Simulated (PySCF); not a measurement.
H4O4Zr, singlet, at a GFN2-xTB geometry (such geometries of metal compounds can be far from the true shape) (core potentials on Zr). Base run: DF-M06/def2-SVP run with PySCF.

Here is a job for PySCF.
```python
from pyscf import gto, scf, dft

mol = gto.Mole()
mol.atom = '''
    Zr   -0.00000000   -0.00000000    0.00000000
    O     1.49781484   -0.63284109   -0.96548541
    H     2.39183933   -0.49139862   -0.62499153
    O     0.63401573    0.49374622    1.71182298
    H     0.34326128    1.32148020    2.11868926
    O    -0.84944259    1.52865003   -0.71956625
    H    -1.70113362    1.44569663   -1.17008037
    O    -1.28238799   -1.38955517   -0.02677132
    H    -1.03396699   -2.27577821   -0.32361737
'''
mol.basis = 'def2-svp'
mol.ecp = {'Zr': 'def2-svp'}
mol.verbose = 4
mol.build()

mf = dft.RKS(mol)
mf.xc = 'm06'
mf = mf.density_fit(auxbasis='def2-universal-jkfit')
mf.kernel()
```

The base run was repeated with changes; each row names its change, and settings that it needs were set with it.

| change | ΔE vs base (mEh) | grid points | electrons on the grid |
|---|---|---|---|
| base | 0.000 | 117952 | 48.00003 |
| grids.atom_grid = (150, 974) | -0.030 | 716064 | 48.00000 |
| grids.level = 7 | -0.029 | 641152 | 48.00000 |
| grids.atom_grid = (30, 110) | -7.586 | 22104 | 47.99882 |
| grids.prune = dft.gen_grid.treutler_prune | 0.003 | 104672 | 48.00004 |
| small_rho_cutoff = 0 | 0.000 | 117952 | 48.00003 |
| grids.radi_method = gauss_chebyshev | -0.018 | 114656 | 48.00003 |
| grids.becke_scheme = stratmann | 0.003 | 117952 | 48.00001 |
| grids.atom_grid = (99, 590) | -0.010 | 286928 | 48.00000 |
| grids.level = 1 | -1.473 | 38816 | 47.99992 |
| grids.level = 0 | 72.935 | 9672 | 47.97832 |
